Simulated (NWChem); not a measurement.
Molecule: C$_{4}$H$_{2}$N$_{2}$S; SMILES N#Cc1cncs1

```xyz
9

N      0.0202    -3.0609     0.0000
C      0.1004    -1.9032     0.0000
C      0.2027    -0.4918     0.0000
C      1.3479     0.2796     0.0000
N      1.1475     1.6188     0.0000
C     -0.1217     1.8973     0.0000
S     -1.1850     0.5408     0.0000
H      2.3586    -0.1318     0.0000
H     -0.5262     2.9126     0.0000
```
Atoms are numbered in this order, from 1.

Program: NWChem. Pople sets run with spherical d functions. Geometry: optimised at PBE0/def2-SVP. Solvent water, SMD (1 M gas to 1 M solution), gas-phase geometry.

| level | basis functions | solvation free energy (kcal/mol) | cavity-dispersion-structure term (kcal/mol) | dipole in solution (D) | relative time |
|---|---|---|---|---|---|
| M06-2X/STO-3G | 41 | -2.3 | 3.1 | 3.29 | 1 |
| M06-2X/3-21G | 71 | -4.7 | 3.1 | 3.84 | 1 |
| M06-2X/6-31G* | 106 | -4.7 | 3.1 | 4.34 | 4 |
| M06-2X/6-311G** | 146 | -5.1 | 3.1 | 4.47 | 6 |

The last column is a rough cost ratio, cheapest run = 1.
